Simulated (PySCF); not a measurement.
Gas-phase reaction: 2 Cl + 3 InF → 2 InCl + InF₃

Method: PySCF energies (xtb for GFN2) plus ideal-gas RRHO corrections (1 bar). † marks an energy on the PBE0/def2-TZVP geometry and frequencies; other levels use their own. MP2 freezes the core. Open shells (unrestricted): Cl (multiplicity 2, electronic degeneracy 6); the rest are closed-shell singlets. GFN2 has no spin-polarisation term. Spin-orbit splitting is ignored; it lowers the true energy and changes the entropy of Cl. B3LYP is the form with VWN-RPA correlation. In: scalar-relativistic def2 core potential, no spin-orbit coupling. MP2 isn't extrapolated to the basis-set limit; its ΔH°(298 K) is -496.8 kJ in def2-SVP and -502.3 kJ in def2-TZVPP. The harmonic model lacks anharmonicity and excited electronic states, which grow with temperature; levels with a mode under 35 cm⁻¹ are left out.

| level | ΔE electronic, kJ | ΔH°(298 K), kJ | ΔS°(298 K), J/K | ΔG°(2000 K), kJ |
|---|---|---|---|---|
| B3LYP/def2-TZVP† | -443 | -439 | -239 | 35 |
| BLYP/def2-TZVP† | -427 | -423 | -239 | 51 |
| GFN2-xTB | -232 | -230 | -224 | 210 |
| M06-2X/def2-TZVP† | -512 | -509 | -239 | -35 |
| MP2/def2-TZVPP† | -506 | -502 | -239 | -28 |
| PBE/def2-TZVP† | -488 | -484 | -239 | -10 |
| PBE0/def2-QZVP† | -493 | -490 | -239 | -16 |
| PBE0/def2-SVP† | -492 | -489 | -239 | -15 |
| r2SCAN/def2-TZVP† | -507 | -503 | -239 | -29 |
| LDA/def2-TZVP† | -577 | -573 | -239 | -99 |
| ωB97M-V/def2-TZVP† | -502 | -499 | -239 | -24 |
ΔH° is lowest at LDA/def2-TZVP† and highest at GFN2-xTB. No reference value is set beside these.
